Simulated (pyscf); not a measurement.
One four-centre exchange on the singlet surface with elements of a group swapped. ωB97M-D3(BJ)/def2-TZVP, kJ/mol, from the separated reactants. Optimised with ωB97X-D3(BJ)/def2-SVP in PySCF.

```tsv
step	barrier	reaction energy	imaginary mode (i cm⁻¹)
`[OH][SiH2][O][SiH3]` + `[ClH]` -> `[SiH3][O][SiH2][Cl]` + `[OH2]`	72.8	+4.3	178
`[FH]` + `[OH][SiH2][O][SiH3]` → `[F][SiH2][O][SiH3]` + `[OH2]`	…	…	559
```

Problem. What belongs in the gaps?

Solution. 
- `[FH]` + `[OH][SiH2][O][SiH3]` → `[F][SiH2][O][SiH3]` + `[OH2]`, barrier: 60.6
- `[FH]` + `[OH][SiH2][O][SiH3]` → `[F][SiH2][O][SiH3]` + `[OH2]`, reaction energy: -42.2

Row 1: On the reactant side the descent ends in a complex (not fully relaxed), 25.3 kJ/mol under the separated species and 91.8 kJ/mol under the saddle at ωB97X-D3(BJ)/def2-TZVP. On the product side the descent ends in a complex (not fully relaxed), 17.4 kJ/mol under the separated species and 88.3 kJ/mol under the saddle at ωB97X-D3(BJ)/def2-TZVP. Row 2: On the reactant side the descent ends in a bound adduct, 36.7 kJ/mol under the separated species and 98.6 kJ/mol under the saddle at ωB97X-D3(BJ)/def2-TZVP. Each row is the saddle that its search found.
